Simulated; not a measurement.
Molecule: cyanogen, C2N2 (charge 0, singlet). SMILES: C(#N)C#N
Geometry from a B3LYP-D3(BJ)/def2-TZVP optimisation:
```xyz
4

N      0.0000     0.0000    -1.8403
C      0.0000     0.0000    -0.6880
C      0.0000     0.0000     0.6880
N      0.0000     0.0000     1.8403
```

Quantity: enthalpy of formation at 298 K, in kcal/mol. Set-up: 6-311+G** with 5d; LANL2DZ all-electron up to Ne; six Cartesian d functions in 6-31G* and its kin unless marked 5d; spin-orbit terms left out; non-relativistic; valence correlation only; open shells spin-unrestricted. Ab initio and DFT rows: single points at B3LYP-D3(BJ) geometries, with unscaled harmonic terms from B3LYP/6-31G* at its own minima, enthalpies of formation by atomisation with measured atoms. The Hartree-Fock reference of N#CC#N is unstable towards a lower, spin-broken solution.

Measured values: Active Thermochemical Tables 1.112 (ions: stationary electron), as tabulated in the package chemicals; they hold spin-orbit and core effects, anharmonicity. 

Value to compare with, the measured value: 74.1 kcal/mol.

| level | program | enthalpy of formation at 298 K (kcal/mol) | error |
|---|---|---|---|
| MP2/STO-3G | unnamed code | 162.4 | 88.3 |
| MP2/3-21G | unnamed code | 136.3 | 62.2 |
| MP2/LANL2DZ | unnamed code | 162.2 | 88.1 |
| MP2/6-31G* | unnamed code | 90.7 | 16.6 |
| MP2/6-311+G** | unnamed code | 87.3 | 13.2 |

5 of the 5 habitual levels lie above the measured value; their mean absolute error is 53.7 kcal/mol, the median 62.2.

The sets are all those run for this method; runs whose electronic state is in doubt are left out.
